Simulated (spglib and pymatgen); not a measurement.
Simulated powder pattern, Co Kα, λ = 1.79026 Å (kinematic, ideal powder, no thermal factors, no anomalous dispersion; the 14 strongest lines at most, above 1 %, up to 2θ = 90°):

```tsv
2θ (°)	I/Imax (%)
18.76	14
31.74	5.8
38.05	18
41.06	100
46.28	12
52.10	34
53.51	18
64.82	5.9
66.31	15
70.79	7.1
72.22	6.8
76.78	11
82.17	7.2
89.07	7.4
```

### Question
Which structure gives this pattern?
(A) Pr(SiPt)2, I4/mmm (No. 139), a = b = 4.2615 Å, c = 9.8965 Å, α = β = γ = 90.00°
(B) CeSi3Ir, I4mm (No. 107), a = b = 4.2380 Å, c = 9.8399 Å, α = β = γ = 90.00°
(C) CeZnSi, P-6m2 (No. 187), a = b = 4.1646 Å, c = 4.2695 Å, α = β = 90.00°, γ = 120.00°
(D) CeSiPt3, P4mm (No. 99), a = b = 4.0768 Å, c = 5.4926 Å, α = β = γ = 90.00°

### Answer
D, CeSiPt3, P4mm (No. 99), a = b = 4.0768 Å, c = 5.4926 Å, α = β = γ = 90.00°

Other candidates: CeSi3Ir, DFT-relaxed, Materials Project mp-1068906; Pr(SiPt)2, DFT-relaxed, Materials Project mp-567338; CeZnSi, DFT-relaxed, Materials Project mp-1226464.

Structure: Materials Project mp-1207119, relaxed with DFT. Analysis: spglib and pymatgen, 0.01 Å.
